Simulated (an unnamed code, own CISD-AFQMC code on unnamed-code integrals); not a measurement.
H2Si2, SMILES `[Si]=[SiH2]` (excited triplet) (charge 0, multiplicity 3). This triplet is an excited state, 0.44 eV above the relaxed singlet at the level composite: frozen-core CCSD(T) with HF/cc-pVQZ and the correlation energy extrapolated as X^-3 from cc-pVTZ and cc-pVQZ, plus phaseless AFQMC minus CCSD(T) in cc-pVTZ // B3LYP-D3(BJ)/def2-TZVP (unnamed code).

Z-matrix (Å, degrees):
```
Si
H 1 1.4911
H 1 1.4911 2 105.90
Si 1 2.2838 2 127.06 3 180.00
```
Charge 0, spin multiplicity 3.

Frozen-core correlation energies in cc-pVTZ at a geometry from B3LYP-D3(BJ)/def2-TZVP, on an HF energy of -578.95542 Ha (<S^2> = 2.04). Wave-function levels are from the unnamed code, the walk from an own CISD-AFQMC code on the unnamed code integrals (time step 0.005/Ha, trial state from CCSD amplitudes, largest double 0.05).

| level | correlation energy (mHa) |
|---|---|
| MP2 | -183.9 |
| CCSD | -222.7 |
| CCSD(T) | -232.6 |

Problem. What correlation energy does phaseless AFQMC give, and where does it lie among these levels?

Solution. -234.6 ± 0.2 mHa (one standard error). AFQMC minus each level: MP2 -50.7 mHa, CCSD -11.9 mHa, CCSD(T) -2.0 mHa.
